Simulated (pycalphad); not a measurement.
All values are pycalphad results on the COST 507 light-alloy database (1999) (1 atm), not direct measurements. No gas phase is included, though pure Mg would boil below 1377 °C. These are 1990s assessments: newer ones move some temperatures and phases. Not assessed as a whole: an extrapolation from subsystems, which can miss ternary compounds. Kinetics are ignored, which matters at the lower temperatures.

Molar enthalpy of Al-0.2036Mg-3.377Fe (wt.%) in equilibrium (SER reference):

| T (°C) | H (kJ/mol) | phases |
|---|---|---|
| 1377 | 50.22 | LIQUID |
| 1277 | 47.02 | LIQUID |
| 1177 | 43.84 | LIQUID |
| 1077 | 40.65 | LIQUID |
| 977 | 37.47 | LIQUID |
| 877 | 34.29 | LIQUID |
| 777 | 31.11 | LIQUID |
| 727 | 29.52 | LIQUID |
| 677 | 27.43 | LIQUID + AL13FE4 |
| 627 | 15.04 | FCC_A1 + AL13FE4 |
| 577 | 13.41 | FCC_A1 + AL13FE4 |
| 477 | 10.31 | FCC_A1 + AL13FE4 |
| 377 | 7.38 | FCC_A1 + AL13FE4 |
| 277 | 4.57 | FCC_A1 + AL13FE4 |
| 177 | 1.87 | FCC_A1 + AL13FE4 |
| 77 | -0.71 | FCC_A1 + AL13FE4 |

Cooling from 727 °C to 627 °C, across the freezing range, releases 14.5 kJ/mol, or 528 J/g. The slope is 32 J/(mol K) in the liquid and 33 J/(mol K) just below the solidus, where it includes any heat of precipitation. Liquidus 727 °C, solidus 651 °C. Changes were sought between steps of 50 K, so a narrower field can be missed.

Database names, with the compositions (at.%) that they take in these runs: AL13FE4: Al 76 Fe 24. FCC_A1 is fcc.
